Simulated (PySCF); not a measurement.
Gas-phase reaction: 2 TiCl3NH2 + Cl2 → 2 TiCl4 + 2 H2 + 2 N

Method: PySCF energies plus ideal-gas RRHO corrections (1 bar). † marks an energy on the PBE0/def2-TZVP geometry and frequencies; other levels use their own. MP2 freezes the core. Open shells (unrestricted): N (multiplicity 4); the rest are closed-shell singlets. TiCl3NH2: computed as isolated molecules; such fragments, hydroxides, amides, oligomers or adducts are transient or little studied in the gas. MP2 isn't extrapolated to the basis-set limit.

BLYP/def2-TZVP† gives ΔH°(298 K) = 757 kJ.

Task: What do PBE0/def2-SVP†, MP2/def2-SVP†, PBE0/def2-TZVP give?

Result: PBE0/def2-SVP†: 751 kJ; MP2/def2-SVP†: 612 kJ; PBE0/def2-TZVP: 756 kJ. For scale, ΔH°(298 K) is 757 kJ at this level, 756 kJ at ωB97M-V/def2-TZVP†, and runs from 227 to 1003 kJ over the 17 levels computed.
